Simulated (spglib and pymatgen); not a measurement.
```cif
data_C2Al2Nb4
_chemical_formula_sum 'Al2 Nb4 C2'
_space_group_name_H-M_alt 'P63/mmc'
_space_group_IT_number 194
_space_group_name_Hall '-P 6c 2c'
_cell_length_a 3.12257
_cell_length_b 3.12257
_cell_length_c 13.93807
_cell_angle_alpha 90.000
_cell_angle_beta 90.000
_cell_angle_gamma 120.000
loop_
_atom_site_label
_atom_site_type_symbol
_atom_site_symmetry_multiplicity
_atom_site_Wyckoff_symbol
_atom_site_fract_x
_atom_site_fract_y
_atom_site_fract_z
_atom_site_occupancy
Al1 Al 2 d 0.66667 0.33333 0.25000 1
Nb1 Nb 4 f 0.33333 0.66667 0.08975 1
C1 C 2 a 0.00000 0.00000 0.00000 1
```

Decompose the zone-centre vibrations into irreducible representations and say which are IR or Raman active.

Point group 6/mmm, 8 atoms in the primitive cell, 24 modes. Γ = A1g + 2B1g + E1g + 2E2g + 3A2u + 2B2u + 3E1u + 2E2u. Acoustic: A2u + E1u. IR active: 2A2u + 2E1u. Raman active: A1g + E1g + 2E2g. Silent: 2B1g + 2B2u + 2E2u. (Labels as in phonopy's character tables, standard setting.)

The structure is the DFT-relaxed one (GGA, GGA+U or r2SCAN) of Materials Project entry mp-996162. By spglib and pymatgen, symprec 0.01 Å.
